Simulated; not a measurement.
Time series of an NVE run of SiC (zinc blende; 3C polytype), cell Si32C32, with the crystal as the starting point [in the run: it stayed crystalline; density 3.15 g/cm³, volume +2 % from the start crystal's]. Level of theory: PBE (plane waves, PAW). Free energies are counted from the first row's. On the run's last frame a denser k-mesh moved the forces by 0.029 eV/Å rms, the static pressure by -0.23 GPa and the free energy by -64 meV/atom, which is about how far such values are converged.

```
t (fs)  F − F0 (eV)  E_kin (eV)  P (GPa)  gap at the supercell's Γ (eV)
------  -----------  ----------  -------  -----------------------------
0.0           0.000       2.948    -0.14                           1.11
100.0         0.157       2.792    -0.04                           1.23
200.0         0.455       2.494     0.01                           1.10
300.0         0.611       2.339     0.00                           1.05
400.0         0.227       2.721    -0.04                           1.05
500.0         0.367       2.582     0.04                           1.19
600.0         0.272       2.677    -0.04                           1.16
700.0         0.622       2.328     0.12                           1.08
800.0         0.416       2.533     0.05                           1.13
900.0         0.210       2.738    -0.01                           1.17
1000.0        0.414       2.535     0.03                           1.14
1100.0        0.579       2.370     0.13                           1.07
1200.0        0.855       2.095     0.13                           1.02
1300.0        0.152       2.796     0.02                           1.17
1400.0        0.457       2.492     0.16                           1.17
1500.0        0.620       2.330     0.06                           1.11
1600.0        0.402       2.546     0.05                           1.06
1700.0        0.229       2.719     0.05                           1.16
1800.0        0.186       2.761     0.03                           1.19
1900.0        0.669       2.280     0.10                           1.08
2000.0        0.472       2.477    -0.03                           1.07
2100.0        0.263       2.685     0.06                           1.12
2200.0        0.449       2.499     0.04                           1.19
2300.0        0.200       2.747    -0.10                           1.16
2400.0        0.595       2.354     0.16                           1.10
2500.0        0.559       2.389    -0.05                           1.12
2600.0        0.376       2.572     0.11                           1.21
2700.0        0.193       2.754     0.02                           1.17
2800.0        0.687       2.262     0.01                           1.06
2900.0        0.591       2.357     0.13                           1.07
3000.0        0.331       2.617    -0.01                           1.17
3100.0        0.286       2.662     0.07                           1.16
3200.0        0.899       2.051     0.15                           1.06
3300.0        0.492       2.456     0.10                           1.12
3400.0        0.181       2.766     0.11                           1.15
3500.0        0.214       2.732     0.00                           1.21
3600.0        0.627       2.322     0.11                           1.10
3700.0        0.352       2.595     0.03                           1.08
3800.0        0.377       2.569     0.03                           1.12
3900.0        0.274       2.673     0.07                           1.19
4000.0        0.159       2.788     0.05                           1.13
4100.0        0.626       2.321     0.06                           1.11
4200.0        0.370       2.577    -0.03                           1.16
4300.0        0.249       2.697     0.00                           1.21
4400.0        0.711       2.237     0.09                           1.12
4500.0        0.457       2.491     0.02                           1.07
4600.0        0.446       2.501     0.08                           1.08
4700.0        0.086       2.860    -0.11                           1.17
4800.0        0.376       2.570     0.03                           1.17
4900.0        0.960       1.988     0.15                           1.07
5000.0        0.224       2.722     0.08                           1.13
```

Question: Estimate the mean temperature and pressure of the run and judge its energy conservation.

Answer: With 3N − 3 = 189 degrees of freedom, T = 2⟨E_kin⟩/((3N − 3)k_B) = 310 K over all steps; mean pressure 0.04 ± 0.01 GPa; F + E_kin drifts by -0.01 meV/atom per ps, negligible against the kinetic energy of 40 meV/atom. The gap at the supercell's Γ point averages 1.13 eV.
